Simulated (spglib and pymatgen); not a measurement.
Space group Cmcm (No. 63); a = 10.148 Å, b = 12.840 Å, c = 5.202 Å, α = 90.00°, β = 90.00°, γ = 90.00°

```
atom  site  symmetry       x       y       z
----  ----  --------  ------  ------  ------
Rb      4c       m2m  0.0000  0.2998  0.2500
Cu      8e       2..  0.1719  0.0000  0.0000
Br      8g       ..m  0.2892  0.1287  0.2500
Br      4c       m2m  0.0000  0.1079  0.7500
```

Q: List all atoms of the conventional cell.

A: 24 atoms, in fractional coordinates:

```tsv
atom	x	y	z
Rb	0.0000	0.2998	0.2500
Rb	0.0000	0.7002	0.7500
Rb	0.5000	0.2002	0.7500
Rb	0.5000	0.7998	0.2500
Cu	0.1719	0.0000	0.0000
Cu	0.1719	0.0000	0.5000
Cu	0.3281	0.5000	0.0000
Cu	0.3281	0.5000	0.5000
Cu	0.6719	0.5000	0.0000
Cu	0.6719	0.5000	0.5000
Cu	0.8281	0.0000	0.0000
Cu	0.8281	0.0000	0.5000
Br	0.2108	0.3713	0.7500
Br	0.2108	0.6287	0.2500
Br	0.2892	0.1287	0.2500
Br	0.2892	0.8713	0.7500
Br	0.7108	0.1287	0.2500
Br	0.7108	0.8713	0.7500
Br	0.7892	0.3713	0.7500
Br	0.7892	0.6287	0.2500
Br	0.0000	0.1079	0.7500
Br	0.0000	0.8921	0.2500
Br	0.5000	0.3921	0.2500
Br	0.5000	0.6079	0.7500
```

Structure: Materials Project mp-567644, relaxed with DFT. (spglib and pymatgen; tolerance 0.01 Å.)
